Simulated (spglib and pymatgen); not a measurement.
```cif
data_Mn4Si4Yb2
_chemical_formula_sum 'Yb2 Mn4 Si4'
_space_group_name_H-M_alt 'I4/mmm'
_space_group_IT_number 139
_space_group_name_Hall '-I 4 2'
_cell_length_a 3.92952
_cell_length_b 3.92952
_cell_length_c 10.34200
_cell_angle_alpha 90.000
_cell_angle_beta 90.000
_cell_angle_gamma 90.000
loop_
_atom_site_label
_atom_site_type_symbol
_atom_site_symmetry_multiplicity
_atom_site_Wyckoff_symbol
_atom_site_fract_x
_atom_site_fract_y
_atom_site_fract_z
_atom_site_occupancy
Yb1 Yb 2 a 0.00000 0.00000 0.00000 1
Mn1 Mn 4 d 0.00000 0.50000 0.25000 1
Si1 Si 4 e 0.00000 0.00000 0.37674 1
```

Task: Describe the stacking of atomic layers parallel to (001) and the surface mesh of an ideal cut.

Result: Surface mesh 3.930 Å × 3.930 Å, angle 90.0°, area 15.44 Å². The stacking repeats (up to a lateral shift) every 5.171 Å. Layers (atoms within 0.1 Å grouped), per mesh:

```csv
layer,height (Å),atoms,gap to next (Å)
1,0.00,Mn2,1.31
2,1.31,Si,1.27
3,2.59,Yb,1.27
4,3.86,Si,1.31
```

Structure: Materials Project mp-13398, relaxed with DFT. By spglib and pymatgen, symprec 0.01 Å.
